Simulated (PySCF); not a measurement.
Gas-phase reaction: 2 SiCl2 + O2 = 2 SiOCl2

Method: PySCF energies plus ideal-gas RRHO corrections (1 bar). † marks an energy on the PBE0/def2-TZVP geometry and frequencies; other levels use their own. MP2 freezes the core. 6-31G* has spherical d functions here. Open shells (unrestricted): O2 (multiplicity 3); the rest are closed-shell singlets. B3LYP is the form with VWN-RPA correlation. SiOCl2: computed as isolated molecules; such fragments, hydroxides, amides, oligomers or adducts are transient or little studied in the gas. MP2 isn't extrapolated to the basis-set limit.

HF/6-31G* gives ΔH°(298 K) = -398 kJ.

**Question.** What do MP2/def2-SVP†, B3LYP/def2-TZVP†, PBE/def2-TZVP† give?

**Answer.** MP2/def2-SVP†: -546 kJ; B3LYP/def2-TZVP†: -522 kJ; PBE/def2-TZVP†: -519 kJ. For scale, ΔH°(298 K) is -398 kJ at this level, -542 kJ at ωB97M-V/def2-TZVP†, and runs from -1039 to -398 kJ over the 20 levels computed († marks an energy on the PBE0/def2-TZVP geometry).
